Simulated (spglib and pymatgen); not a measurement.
ZrPt3 in P6₃/mmc

```cif
data_Pt12Zr4
_chemical_formula_sum 'Zr4 Pt12'
_space_group_name_H-M_alt 'P63/mmc'
_space_group_IT_number 194
_space_group_name_Hall '-P 6c 2c'
_cell_length_a 5.69323
_cell_length_b 5.69323
_cell_length_c 9.29996
_cell_angle_alpha 90.000
_cell_angle_beta 90.000
_cell_angle_gamma 120.000
loop_
_atom_site_label
_atom_site_type_symbol
_atom_site_symmetry_multiplicity
_atom_site_Wyckoff_symbol
_atom_site_fract_x
_atom_site_fract_y
_atom_site_fract_z
_atom_site_occupancy
Zr1 Zr 2 a 0.00000 0.00000 0.00000 1
Zr2 Zr 2 c 0.33333 0.66667 0.25000 1
Pt1 Pt 6 g 0.50000 0.50000 0.50000 1
Pt2 Pt 6 h 0.34028 0.17014 0.25000 1
```

Question: Decompose the zone-centre vibrations into irreducible representations and say which are IR or Raman active.

Answer: Point group 6/mmm, 16 atoms in the primitive cell, 48 modes. Γ = A1g + A2g + 2B1g + E1g + 3E2g + A1u + 5A2u + 2B1u + 4B2u + 7E1u + 5E2u. Acoustic: A2u + E1u. IR active: 4A2u + 6E1u. Raman active: A1g + E1g + 3E2g. Silent: A2g + 2B1g + A1u + 2B1u + 4B2u + 5E2u. (Labels as in phonopy's character tables, standard setting.)

Structure: Materials Project mp-1188129, relaxed with DFT. (spglib and pymatgen; tolerance 0.01 Å.)
